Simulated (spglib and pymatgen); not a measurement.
Space group P4/mmm (No. 123); a = 4.6303 Å, b = 4.6303 Å, c = 7.4073 Å, α = 90.00°, β = 90.00°, γ = 90.00°

```json
[
 {"atom": "Ho", "site": "1a", "symmetry": "4/mmm", "x": "0.0000", "y": "0.0000", "z": "0.0000"},
 {"atom": "In", "site": "1c", "symmetry": "4/mmm", "x": "0.5000", "y": "0.5000", "z": "0.0000"},
 {"atom": "In", "site": "4i", "symmetry": "2mm.", "x": "0.0000", "y": "0.5000", "z": "0.3002"},
 {"atom": "Rh", "site": "1b", "symmetry": "4/mmm", "x": "0.0000", "y": "0.0000", "z": "0.5000"}
]
```

Q: What layers does a cut along (100) meet, and what is the surface unit cell?

A: Surface mesh 4.630 Å × 7.407 Å, angle 90.0°, area 34.30 Å². The stacking repeats (up to a lateral shift) every 4.630 Å. Layers (atoms within 0.1 Å grouped), per mesh:

```csv
layer,height (Å),atoms,gap to next (Å)
1,0.00,Ho In2 Rh,2.32
2,2.32,In3,2.32
```

The structure is the DFT-relaxed one (GGA, GGA+U or r2SCAN) of Materials Project entry mp-12940. Analysis: spglib and pymatgen, 0.01 Å.
